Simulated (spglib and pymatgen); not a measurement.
Simulated powder pattern, Cu Kα1, λ = 1.54056 Å (kinematic, ideal powder, no thermal factors, no anomalous dispersion; the 14 strongest lines at most, above 1 %, up to 2θ = 90°):

```tsv
2θ (°)	I/Imax (%)
9.93	10
19.95	8.8
25.65	6.1
28.18	100
29.95	8.3
36.73	38
40.53	9.7
43.59	33
52.72	17
58.28	10.0
61.03	17
61.21	10
70.73	13
75.52	9.5
```

### Question
To which candidate does the pattern belong?
(A) NaSr4(BN2)3, Im-3m (No. 229), a = b = c = 7.5915 Å, α = β = γ = 90.00°
(B) Sr2BBrN2, R-3m, hexagonal axes (No. 166), a = b = 4.1492 Å, c = 26.6875 Å, α = β = 90.00°, γ = 120.00°
(C) Mg2BBrN2, C2/c (No. 15), a = 9.2068 Å, b = 6.6901 Å, c = 6.5661 Å, α = γ = 90.00°, β = 109.53°
(D) Eu2BBrN2, R-3m, hexagonal axes (No. 166), a = b = 4.0595 Å, c = 26.7461 Å, α = β = 90.00°, γ = 120.00°

### Answer
B, Sr2BBrN2, R-3m, hexagonal axes (No. 166), a = b = 4.1492 Å, c = 26.6875 Å, α = β = 90.00°, γ = 120.00°

Other candidates: Eu2BBrN2, DFT-relaxed, Materials Project mp-1077381; NaSr4(BN2)3, DFT-relaxed, Materials Project mp-10811; Mg2BBrN2, DFT-relaxed, Materials Project mp-1102794.

The structure is the DFT-relaxed one (GGA, GGA+U or r2SCAN) of Materials Project entry mp-1077553. Analysis: spglib and pymatgen, 0.01 Å.
